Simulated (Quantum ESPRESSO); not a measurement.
Field gradients of KNaICl from a PBE PAW density (pw.x of a modified build of Quantum ESPRESSO, JTH datasets) with the all-electron reconstruction of Petrilli and co-workers, 30 Ha, k-mesh 5×5×4 through Γ:

```
CELL_PARAMETERS angstrom
      4.51040     0.00000     0.00000
      0.00000     4.51040     0.00000
      0.00000     0.00000     6.81906
ATOMIC_POSITIONS crystal
  K  0.50000 0.50000 0.50000
  Na 0.00000 0.00000 0.00000
  I  0.50000 0.50000 0.00000
  Cl 0.00000 0.00000 0.50000
```
The geometry is a computed Materials Project entry, not a measured one. It is KNaICl in P4/mmm; whether this form has been observed was not checked. Stability against distortions was not tested.

Vzz is the sum of three terms, each taken along its main axis: the smooth valence density, the ions (nucleus and frozen core) with the augmentation charges of all other spheres, and the all-electron minus smooth density in the atom's own sphere. The split hangs on the datasets.  Cores are frozen. Against all-electron runs on small test molecules, this scheme's |Vzz| missed by +10 % on K, −3 to −9 % on Cl. Na, I had no test against all-electron runs. Spin–orbit coupling is left out, a limit on I.

```csv
site,smooth valence density,ions and other spheres,own sphere,Vzz (a.u.)
K (atom 1),0.054,-0.048,[?],[?]
Na (atom 2),0.010,-0.008,[?],[?]
I (atom 3),-0.036,0.028,[?],[?]
Cl (atom 4),0.092,-0.078,[?],[?]
```

Problem. What belongs in the gaps?

Solution. 
- K (atom 1), own sphere: 0.058
- K (atom 1), Vzz (a.u.): 0.064
- Na (atom 2), own sphere: 0.058
- Na (atom 2), Vzz (a.u.): 0.060
- I (atom 3), own sphere: -0.847
- I (atom 3), Vzz (a.u.): -0.855
- Cl (atom 4), own sphere: 0.148
- Cl (atom 4), Vzz (a.u.): 0.162
